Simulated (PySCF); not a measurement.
Gas-phase reaction: 2 Ti(NH₂)₄ + 4 Cl₂ ⇌ 2 TiCl₄.NH₃ + 5 NH₂ + N

Energies from PySCF, thermal terms from the rigid-rotor harmonic-oscillator model, ideal gas at 1 bar. † marks an energy on the PBE0/def2-TZVP geometry and frequencies; other levels use their own. MP2 freezes the core. Open shells (unrestricted): NH₂ (multiplicity 2), N (multiplicity 4); the rest are closed-shell singlets. Adducts (TiCl₄.NH₃) have no counterpoise correction, and HF, PBE, BLYP, B3LYP and PBE0 lack dispersion. Ti(NH₂)₄, TiCl₄.NH₃: computed as isolated molecules; such fragments, hydroxides, amides, oligomers or adducts are transient or little studied in the gas. MP2 isn't extrapolated to the basis-set limit.

MP2/def2-TZVPP† gives ΔH°(298 K) = 143 kJ.

Q: What do ωB97M-V/def2-TZVP†, PBE0/def2-TZVP, PBE/def2-SVP give?

A: ωB97M-V/def2-TZVP†: 230 kJ; PBE0/def2-TZVP: 187 kJ; PBE/def2-SVP: 218 kJ. For scale, ΔH°(298 K) is 143 kJ at this level, 230 kJ at ωB97M-V/def2-TZVP†, and runs from -557 to 819 kJ over the 18 levels computed.
